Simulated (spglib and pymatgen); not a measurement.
Simulated powder pattern, Cu Kα1, λ = 1.54056 Å (kinematic, ideal powder, no thermal factors, no anomalous dispersion; the 14 strongest lines at most, above 1 %, up to 2θ = 90°):

```tsv
2θ (°)	I/Imax (%)
13.92	100
23.97	66
27.82	65
28.05	26
34.16	35
42.64	14
49.08	23
49.50	25
51.27	10
55.34	21
57.36	22
67.01	9.0
72.28	19
84.33	7.4
```

Task: Pick the candidate that matches the pattern.
(A) LiGaH8N4, P2₁ (No. 4), a = 6.1912 Å, b = 7.9848 Å, c = 6.6005 Å, α = γ = 90.00°, β = 104.11°
(B) GaH4NF4, I4/mcm (No. 140), a = b = 5.2458 Å, c = 12.7118 Å, α = β = γ = 90.00°
(C) SnH8(NF3)2, P-3m1 (No. 164), a = b = 6.2864 Å, c = 4.8407 Å, α = β = 90.00°, γ = 120.00°
(D) SiH6(NF2)2, P2₁/c (No. 14), a = 5.1186 Å, b = 7.2194 Å, c = 6.8996 Å, α = γ = 90.00°, β = 92.12°

Result: B, GaH4NF4, I4/mcm (No. 140), a = b = 5.2458 Å, c = 12.7118 Å, α = β = γ = 90.00°

Other candidates: SnH8(NF3)2, DFT-relaxed, Materials Project mp-24113; LiGaH8N4, DFT-relaxed, Materials Project mp-1192659; SiH6(NF2)2, DFT-relaxed, Materials Project mp-643277.

Structure: Materials Project mp-24091, relaxed with DFT. By spglib and pymatgen, symprec 0.01 Å.
